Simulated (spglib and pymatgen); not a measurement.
## PrCuO2 in R-3m

Space group R-3m, hexagonal axes (No. 166); a = b = 3.788 Å, c = 17.012 Å, α = β = 90.00°, γ = 120.00°

| atom | site | symmetry | x | y | z |
|---|---|---|---|---|---|
| Pr | 3b | -3m | 0.0000 | 0.0000 | 0.5000 |
| Cu | 3a | -3m | 0.0000 | 0.0000 | 0.0000 |
| O | 6c | 3m | 0.0000 | 0.0000 | 0.1058 |

### Question
How many optical modes are there at Γ, of which symmetry, and which show in IR and Raman spectra?

### Answer
Point group -3m, 4 atoms in the primitive cell, 12 modes. Γ = A1g + Eg + 3A2u + 3Eu. Acoustic: A2u + Eu. IR active: 2A2u + 2Eu. Raman active: A1g + Eg. Silent: none. (Labels as in phonopy's character tables, standard setting.)

Coordinates from mp-13694 of the Materials Project (computed, not measured). Worked out with spglib and pymatgen to 0.01 Å.
